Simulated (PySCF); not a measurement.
Gas-phase reaction: 3 WO₃ + 3 F₂ = 3 WO₂F₂ + O₃

Energies from PySCF, thermal terms from the rigid-rotor harmonic-oscillator model, ideal gas at 1 bar. † marks an energy on the PBE0/def2-TZVP geometry and frequencies; other levels use their own. MP2 freezes the core. All species are closed-shell singlets. W: scalar-relativistic def2 core potential, no spin-orbit coupling. WO₂F₂: computed as isolated molecules; such fragments, hydroxides, amides, oligomers or adducts are transient or little studied in the gas. MP2 isn't extrapolated to the basis-set limit; its ΔH°(298 K) is -1856.2 kJ in def2-SVP and -1881.2 kJ in def2-TZVPP. The harmonic model lacks anharmonicity and excited electronic states, which grow with temperature; levels with a mode under 35 cm⁻¹ are left out. Strong static correlation: O₃.

ΔH° and ΔS° at 298 K: BLYP/def2-TZVP† -1802 kJ, -272 J/K; M06-2X/def2-TZVP† -1908 kJ, -272 J/K; MP2/def2-SVP† -1856 kJ, -272 J/K; PBE0/def2-TZVP -1886 kJ, -272 J/K; r2SCAN/def2-TZVP† -1916 kJ, -272 J/K.

**Question.** With the heat capacities included, give log10 K (1 bar) at 500, 800, 1400, 1600, 1800 K from BLYP/def2-TZVP†, M06-2X/def2-TZVP†, MP2/def2-SVP†, PBE0/def2-TZVP, r2SCAN/def2-TZVP†.

**Answer.** 
```
T (K)  BLYP/def2-TZVP†  M06-2X/def2-TZVP†  MP2/def2-SVP†  PBE0/def2-TZVP  r2SCAN/def2-TZVP†
-----  ---------------  -----------------  -------------  --------------  -----------------
500              174.1              185.2          179.8           183.0              186.1
800              103.7              110.7          107.3           109.2              111.2
1400              53.6               57.6           55.7            56.8               57.9
1600              45.3               48.8           47.1            48.1               49.1
1800              38.9               42.0           40.5            41.3               42.2
```
